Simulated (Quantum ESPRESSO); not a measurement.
**CrPSe3: which magnetic order is lowest**

A self-consistent run ends on one state, which hangs on the start. Several orders of CrPSe3 are started in Quantum ESPRESSO and their energies compared.

Program: Quantum ESPRESSO 7.5. Level of theory: PBE with U = 3.5 eV on Cr d (ortho-atomic projectors); plane waves with GBRV 1.5 PBE potentials, no spin-orbit coupling. Results are calculated unless marked as measured.

**Measured values to reproduce.**

“Incommensurate antiferromagnetic order in weakly frustrated two-dimensional van der Waals insulator CrPSe3” (2022, arxiv:2210.15094) reports for CrPSe3, monoclinic layered MPX3 type, by neutron powder diffraction, Rietveld (polycrystalline, solid-state reaction at 700 C, 25 K): moment (ordered Cr moment in the SDW state) 3.2 μB [Spin-density-wave moment from two magnetic powder peaks; unclear whether amplitude or …].

**1. Set-up**

It takes space group C2/m (No. 12, monoclinic). The conventional cell has a = 6.355 Å, b = 10.988 Å, c = 7.012 Å, α = 90.00°, β = 107.50°, γ = 90.00°. Nearest to Cr lie 6 Se at 2.53 to 2.54 Å. P has 1 P at 2.25 Å and 3 Se at 2.34 to 2.36 Å nearest. Se has 1 P at 2.36 Å and 2 Cr at 2.54 Å nearest. Se has 1 P at 2.34 Å and 2 Cr at 2.53 to 2.54 Å nearest. Farther neighbours and most contacts between anions are not listed.

The cell comes from Materials Project 2023-11-01, a database of computed structures, and need not be the stable phase.

**2. Run 1, typed as ferro ++**

The signs are those of the starting moments on the seeded atoms, the atoms that are given a moment.

Input file pw.in:

```
&CONTROL
  calculation = 'scf'
  prefix = 'pwscf'
  outdir = './tmp'
  pseudo_dir = './pseudo'
  disk_io = 'nowf'
/
&SYSTEM
  ibrav = 0
  celldm(1) = 8
  nat = 10
  ntyp = 3
  ecutwfc = 40
  ecutrho = 280
  nbnd = 53
  occupations = 'smearing'
  smearing = 'fd'
  degauss = 0.00367493
  nspin = 2
  starting_magnetization(1) = 0.2143
  starting_magnetization(2) = 0
  starting_magnetization(3) = 0
/
&ELECTRONS
  conv_thr = 2d-08
  electron_maxstep = 150
  mixing_beta = 0.3
/
ATOMIC_SPECIES
Cr     51.9961 cr_pbe_v1.5.uspp.F.UPF
P      30.9738 p_pbe_v1.5.uspp.F.UPF
Se     78.9710 se_pbe_v1.uspp.F.UPF
CELL_PARAMETERS alat
   0.7505564616478   -1.2978152419453    0.0000000000000
   0.7505564616478    1.2978152419453    0.0000000000000
  -0.4981388929243    0.0000000000000    1.5796194692013
ATOMIC_POSITIONS crystal
Cr      0.3327040000    0.6672960000    0.0000000000
Cr      0.6672960000    0.3327040000    0.0000000000
P       0.0566710000    0.0566710000    0.1683000000
P       0.9433290000    0.9433290000    0.8317000000
Se      0.7116320000    0.7116320000    0.2294150000
Se      0.2883680000    0.2883680000    0.7705850000
Se      0.4403330000    0.0762050000    0.2287720000
Se      0.0762050000    0.4403330000    0.2287720000
Se      0.5596670000    0.9237950000    0.7712280000
Se      0.9237950000    0.5596670000    0.7712280000
K_POINTS automatic
4 4 4 0 0 0
HUBBARD {ortho-atomic}
U Cr-3d 3.5000
```

Launch:

```console
$ OMP_NUM_THREADS=1 mpirun -n 4 pw.x -nk 4 -in pw.in > pw.out
```

Log:

```text
Program PWSCF v.7.5 starts

     Message from routine setup:
     using ibrav=0 with symmetry is DISCOURAGED, use correct ibrav instead

     K-points division:     npool     =       4
     Subspace diagonalization in iterative solution of the eigenvalue problem:

     G-vector sticks info
     --------------------
     sticks:   dense  smooth     PW     G-vecs:    dense   smooth      PW
     Sum        2773    1585    499               124581    53813    9139

     Using Slab Decomposition

     bravais-lattice index     =            0
     lattice parameter (alat)  =       8.0000  a.u.
     unit-cell volume          =    1575.6098 (a.u.)^3
     number of atoms/cell      =           10
     number of atomic types    =            3
     number of electrons       =        74.00
     number of Kohn-Sham states=           53
     kinetic-energy cutoff     =      40.0000  Ry
     charge density cutoff     =     280.0000  Ry
     scf convergence threshold =      2.0E-08
     mixing beta               =       0.3000
     number of iterations used =            8  plain     mixing
     Exchange-correlation= SLA  PW   PBE  PBE
                           (   1   4   3   4   0   0   0)
     Hubbard projectors: ortho-atomic
     Hubbard parameters of DFT+U (Dudarev formulation) in eV:
     U(Cr-3d) =  3.5000

     Internal variables: lda_plus_u =T, lda_plus_u_kind = 0

     Internal variables: orbital_resolved =F, hub_pot_fix =F, apply_U = F

     celldm(1)=   8.000000  celldm(2)=   0.000000  celldm(3)=   0.000000
     celldm(4)=   0.000000  celldm(5)=   0.000000  celldm(6)=   0.000000

     crystal axes: (cart. coord. in units of alat)
               a(1) = (   0.750556  -1.297815   0.000000 )
               a(2) = (   0.750556   1.297815   0.000000 )
               a(3) = (  -0.498139   0.000000   1.579619 )

     reciprocal axes: (cart. coord. in units 2 pi/alat)
               b(1) = (  0.666172 -0.385263  0.210080 )
               b(2) = (  0.666172  0.385263  0.210080 )
               b(3) = ( -0.000000  0.000000  0.633064 )

     PseudoPot. # 1 for Cr read from file:
     cr_pbe_v1.5.uspp.F.UPF
     Pseudo is Ultrasoft + core correction, Zval = 14.0
     Generated by new atomic code, or converted to UPF format
     Using radial grid of  857 points,  6 beta functions with:
                l(1) =   0
                l(2) =   0
                l(3) =   1
                l(4) =   1
                l(5) =   2
                l(6) =   2
     Q(r) pseudized with  8 coefficients,  rinner =    0.950   0.950   0.950
                                                       0.950   0.950

     PseudoPot. # 2 for P  read from file:
     p_pbe_v1.5.uspp.F.UPF
     Pseudo is Ultrasoft + core correction, Zval =  5.0
     Generated by new atomic code, or converted to UPF format
     Using radial grid of  903 points,  6 beta functions with:
                l(1) =   0
                l(2) =   0
                l(3) =   1
                l(4) =   1
                l(5) =   2
                l(6) =   2
     Q(r) pseudized with  8 coefficients,  rinner =    1.300   1.300   1.300
                                                       1.300   1.300

     PseudoPot. # 3 for Se read from file:
     se_pbe_v1.uspp.F.UPF
     Pseudo is Ultrasoft + core correction, Zval =  6.0
     Generated by new atomic code, or converted to UPF format
     Using radial grid of  877 points,  6 beta functions with:
                l(1) =   0
                l(2) =   0
                l(3) =   1
                l(4) =   1
                l(5) =   2
                l(6) =   2
     Q(r) pseudized with  8 coefficients,  rinner =    1.300   1.300   1.300
                                                       1.300   1.300

     atomic species   valence    mass     pseudopotential
     Cr               14.00    51.99610     Cr( 1.00)
     P                 5.00    30.97380     P ( 1.00)
     Se                6.00    78.97100     Se( 1.00)

     Starting magnetic structure
     atomic species   magnetization
     Cr              0.214
     P               0.000
     Se              0.000

      4 Sym. Ops., with inversion, found

   Cartesian axes

     site n.     atom                  positions (alat units)
         1        Cr     tau(   1) = (   0.7505565   0.4342386   0.0000000  )
         2        Cr     tau(   2) = (   0.7505565  -0.4342386   0.0000000  )
         3        P      tau(   3) = (   0.0012328  -0.0000000   0.2658500  )
         4        P      tau(   4) = (   1.0017412  -0.0000000   1.3137695  )
         5        Se     tau(   5) = (   0.9539595  -0.0000000   0.3623884  )
         6        Se     tau(   6) = (   0.0490146  -0.0000000   1.2172311  )
         7        Se     tau(   7) = (   0.2737307  -0.4725709   0.3613727  )
         8        Se     tau(   8) = (   0.2737307   0.4725709   0.3613727  )
         9        Se     tau(   9) = (   0.7292433   0.4725709   1.2182468  )
        10        Se     tau(  10) = (   0.7292433  -0.4725709   1.2182468  )

     number of k points=    24  Fermi-Dirac smearing, width (Ry)=  0.0037
                       cart. coord. in units 2pi/alat
        k(    1) = (   0.0000000   0.0000000   0.0000000), wk =   0.0156250
        k(    2) = (   0.0000000   0.0000000   0.1582660), wk =   0.0312500
        k(    3) = (   0.0000000   0.0000000  -0.3165319), wk =   0.0156250
        k(    4) = (   0.1665431   0.0963157   0.0525200), wk =   0.0625000
        k(    5) = (   0.1665431   0.0963157   0.2107860), wk =   0.0625000
        [... 19 further k-points ...]

     Dense  grid:   124581 G-vectors     FFT dimensions: (  64,  64,  72)

     Smooth grid:    53813 G-vectors     FFT dimensions: (  50,  50,  54)

     Check: negative core charge=   -0.000001
     Generating pointlists ...
     new r_m :   0.2470 (alat units)  1.9756 (a.u.) for type    1
     new r_m :   0.2193 (alat units)  1.7546 (a.u.) for type    2
     new r_m :   0.2284 (alat units)  1.8276 (a.u.) for type    3

     Initial potential from superposition of free atoms

     starting charge      71.9992, renormalised to      74.0000

     negative rho (up, down):  8.781E-04 5.535E-04

     STARTING HUBBARD OCCUPATIONS:

     =================== HUBBARD OCCUPATIONS ===================
     ------------------------ ATOM    1 ------------------------
     Tr[ns(  1)] (up, down, total) =   3.40000  0.00000  3.40000
     Atomic magnetic moment for atom   1 =   3.40000
     [... lines left out ...]
     ------------------------ ATOM    2 ------------------------
     Tr[ns(  2)] (up, down, total) =   3.40000  0.00000  3.40000
     Atomic magnetic moment for atom   2 =   3.40000
     [... lines left out ...]
     Number of occupied Hubbard levels =    6.8000

     Atomic wfc used for Hubbard projectors are orthogonalized

     Starting wfcs are   52 randomized atomic wfcs +    1 random wfcs

     Self-consistent Calculation

     iteration #  1     ecut=    40.00 Ry     beta= 0.30
     Davidson diagonalization with overlap
     ethr =  1.00E-02,  avg # of iterations =  4.3

     =================== HUBBARD OCCUPATIONS ===================
     ------------------------ ATOM    1 ------------------------
     Tr[ns(  1)] (up, down, total) =   4.41089  0.63567  5.04656
     Atomic magnetic moment for atom   1 =   3.77522
     [... lines left out ...]
     ------------------------ ATOM    2 ------------------------
     Tr[ns(  2)] (up, down, total) =   4.41089  0.63567  5.04656
     Atomic magnetic moment for atom   2 =   3.77522
     [... lines left out ...]
     Number of occupied Hubbard levels =   10.0931

     negative rho (up, down):  0.000E+00 2.715E-03

     total energy              =    -643.13604540 Ry
     estimated scf accuracy    <       1.52040218 Ry

     total magnetization       =     7.06 Bohr mag/cell
     absolute magnetization    =     8.23 Bohr mag/cell

     iteration #  2     ecut=    40.00 Ry     beta= 0.30
     Davidson diagonalization with overlap
     ethr =  2.05E-03,  avg # of iterations =  2.2

     negative rho (up, down):  0.000E+00 3.620E-03

     total energy              =    -643.36420028 Ry
     estimated scf accuracy    <       1.46758366 Ry

     total magnetization       =     5.75 Bohr mag/cell
     absolute magnetization    =     6.99 Bohr mag/cell

     iteration #  3     ecut=    40.00 Ry     beta= 0.30
     Davidson diagonalization with overlap
     ethr =  1.98E-03,  avg # of iterations =  1.1

     negative rho (up, down):  0.000E+00 5.363E-03

     total energy              =    -643.52074985 Ry
     estimated scf accuracy    <       0.08228055 Ry

     total magnetization       =     6.65 Bohr mag/cell
     absolute magnetization    =     8.13 Bohr mag/cell

     [... further iterations left out ...]

     iteration # 10     ecut=    40.00 Ry     beta= 0.30
     Davidson diagonalization with overlap
     ethr =  1.34E-08,  avg # of iterations =  2.9

     negative rho (up, down):  0.000E+00 8.898E-03

     total energy              =    -643.54817763 Ry
     estimated scf accuracy    <       0.00000126 Ry

     total magnetization       =     6.24 Bohr mag/cell
     absolute magnetization    =     8.43 Bohr mag/cell

     iteration # 11     ecut=    40.00 Ry     beta= 0.30
     Davidson diagonalization with overlap
     ethr =  1.70E-09,  avg # of iterations =  4.2

     negative rho (up, down):  0.000E+00 8.896E-03

     total energy              =    -643.54817988 Ry
     estimated scf accuracy    <       0.00000078 Ry

     total magnetization       =     6.23 Bohr mag/cell
     absolute magnetization    =     8.43 Bohr mag/cell

     iteration # 12     ecut=    40.00 Ry     beta= 0.30
     Davidson diagonalization with overlap
     ethr =  1.05E-09,  avg # of iterations =  2.0

     negative rho (up, down):  0.000E+00 8.893E-03

     total energy              =    -643.54818037 Ry
     estimated scf accuracy    <       0.00000020 Ry

     total magnetization       =     6.23 Bohr mag/cell
     absolute magnetization    =     8.43 Bohr mag/cell

     iteration # 13     ecut=    40.00 Ry     beta= 0.30
     Davidson diagonalization with overlap
     ethr =  2.71E-10,  avg # of iterations =  4.2

     negative rho (up, down):  0.000E+00 8.894E-03

     Magnetic moment per site  (integrated on atomic sphere of radius R)
     atom   1 (R=0.247)  charge= 12.1597  magn=  3.2496
     atom   2 (R=0.247)  charge= 12.1597  magn=  3.2496
     atom   3 (R=0.219)  charge=  2.4946  magn=  0.0058
     atom   4 (R=0.219)  charge=  2.4946  magn=  0.0058
     atom   5 (R=0.228)  charge=  3.2809  magn= -0.1040
     atom   6 (R=0.228)  charge=  3.2809  magn= -0.1040
     atom   7 (R=0.228)  charge=  3.2836  magn= -0.1069
     atom   8 (R=0.228)  charge=  3.2836  magn= -0.1069
     atom   9 (R=0.228)  charge=  3.2836  magn= -0.1069
     atom  10 (R=0.228)  charge=  3.2836  magn= -0.1069

     End of self-consistent calculation

     =================== HUBBARD OCCUPATIONS ===================
     ------------------------ ATOM    1 ------------------------
     Tr[ns(  1)] (up, down, total) =   4.05462  0.44155  4.49617
     Atomic magnetic moment for atom   1 =   3.61307
     [... lines left out ...]
     ------------------------ ATOM    2 ------------------------
     Tr[ns(  2)] (up, down, total) =   4.05462  0.44155  4.49617
     Atomic magnetic moment for atom   2 =   3.61307
     [... lines left out ...]
     Number of occupied Hubbard levels =    8.9923

     [... lines left out ...]
     the Fermi energy is     6.9969 ev

!    total energy              =    -643.54818078 Ry
     estimated scf accuracy    <       0.00000002 Ry
     smearing contrib. (-TS)   =      -0.00233167 Ry
     internal energy E=F+TS    =    -643.54584911 Ry

     The total energy is F=E-TS. E is the sum of the following terms:
     one-electron contribution =    -346.60594487 Ry
     hartree contribution      =     199.98707160 Ry
     xc contribution           =    -235.29393498 Ry
     ewald contribution        =    -261.88453718 Ry
     Hubbard energy            =       0.25149631 Ry

     total magnetization       =     6.23 Bohr mag/cell
     absolute magnetization    =     8.43 Bohr mag/cell

     convergence has been achieved in  13 iterations

=------------------------------------------------------------------------------=
   JOB DONE.
=------------------------------------------------------------------------------=
```

Run time: 93 s. Hardware: 4 MPI ranks of Intel Xeon 6975P-C (Granite Rapids), shared host; peak memory 1.3 GiB.

Spin moment in the atom's sphere by atom:

```tsv
atom	spin moment in the atom's sphere (μB)
Cr1	3.25
Cr2	3.25
P3	0.01
P4	0.01
Se5	-0.10
Se6	-0.10
Se7	-0.11
Se8	-0.11
Se9	-0.11
Se10	-0.11
```

Read from the output:

| Property | Result |
| --- | --- |
| smearing term TS | 0.03172 eV |
| magnetization | 6.227 μB |
| absolute magnetization | 8.433 μB |
| final state | ferromagnetic |

Spin density in the ac plane of the conventional cell at fractional y = 0.000, with atoms of P and Se within 0.2 Å of it.

Values in units of 1e-2 e/Å³, 10 rows by 16 columns, each cell a mean:
```
-0.3  0.2  0.1 -0.3 -1.0 -2.0 -2.3 -1.3 -0.2  0.1  0.0 -0.1  0.0  0.3  0.1 -0.4
 0.2  0.7  0.6  0.3 -1.5 -3.0 -5.0 -3.3 -1.0 -0.3 -0.1  0.1  0.4  0.6  0.2  0.3
-0.3 -0.1 -0.9 -0.9 -4.0 -1.6 -1.2 -1.1 -0.4 -0.2  0.0  0.1  0.2 -0.5 -1.2 -1.0
-0.1 -0.6 -1.6 -1.9 -0.6  0.3  0.2  0.0  0.0  0.0  0.0  0.1  0.1  0.0 -0.1  0.0
 0.0 -0.2 -0.3 -0.3  0.0  0.1  0.1  0.1  0.0  0.0  0.1  0.1  0.1  0.0  0.0  0.0
 0.0  0.1  0.1  0.1  0.1  0.1  0.0  0.0  0.1  0.1  0.1  0.0 -0.4 -0.6 -0.4 -0.1
-0.1 -0.4 -0.3  0.0  0.1  0.0  0.0  0.0  0.0  0.0  0.3  0.0 -1.5 -2.2 -1.1 -0.2
-0.7 -0.9 -0.8  0.1  0.2  0.0 -0.2 -0.4 -1.2 -2.4 -1.1 -5.8 -1.1 -0.4  0.0  0.1
 0.1  0.2  0.6  0.5  0.2  0.0 -0.1 -0.5 -2.1 -4.7 -4.2 -1.9 -0.3  0.3  0.7  0.5
-0.6 -0.1  0.2  0.0 -0.1 -0.1  0.0  0.1 -0.4 -1.1 -1.4 -0.9 -0.4 -0.1  0.1 -0.2
```
Columns run along a (6.4 Å), rows up along c (7.0 Å), edges of the conventional cell, whose origin can differ from the input's. Atoms in or near the plane, at fractional coordinates: P at (0.06, 0.17), P at (0.94, 0.83), Se at (0.71, 0.23), Se at (0.29, 0.77).

Valence density in the ac plane of the conventional cell at fractional y = 0.000, with atoms of P and Se within 0.2 Å of it. It is the smooth field of the valence electrons, not physical close to the nuclei.

Ten steps, logarithmic in the rise over the least value, from '_' (0.0 e/Å³) to '@' (1.8 e/Å³), each cell a mean:
```
%%##++====++++++++==--------==++##%%
####******######**==--::::--++**####
**############%%**==--::::==**####%%
######%%##@@####**==::::--++**####%%
##########@@####**--::::--++**######
****##%%####%%**==::..::--==++**##**
==++**##%%##**++--......::--==++++==
::--++++**++==--..______..::::::::::
..::--------::..________............
......::::..__________....::::::::..
....::::....________..::========--::
----------::..____..--++**####**++--
++****++==--::....--++##%%%%%%##**++
########++==::::::==**############**
##**####**==::::--++####@@@@##%%####
##@@**##++--::::--++####**##########
######**==--::::==++##%%%%####**####
%%####++--::::--==++********++++**##
%%##**==------========++======++**##
```
Columns run along a (6.4 Å), rows up along c (7.0 Å), edges of the conventional cell, whose origin can differ from the input's. Atoms in or near the plane, at fractional coordinates: P at (0.06, 0.17), P at (0.94, 0.83), Se at (0.71, 0.23), Se at (0.29, 0.77).

(Part 1 of 2 ends here.)

[Logs and program files are shortened in this print: banners, set-up blocks, solver, clock and traceback lines can be left out without a mark of their own.]

[Logs are printed without paths, hosts, clocks, repeated set-up lines and the standing remarks that a program may print on its own settings, such as how far it seeks lower states.]

[Hosts, paths, dates, database ids (printed as entryN), source tags and the programs' standing remarks are cut or masked in the printed files.]

[Where a cell is said to come from a database of computed structures, the database is the Materials Project.]
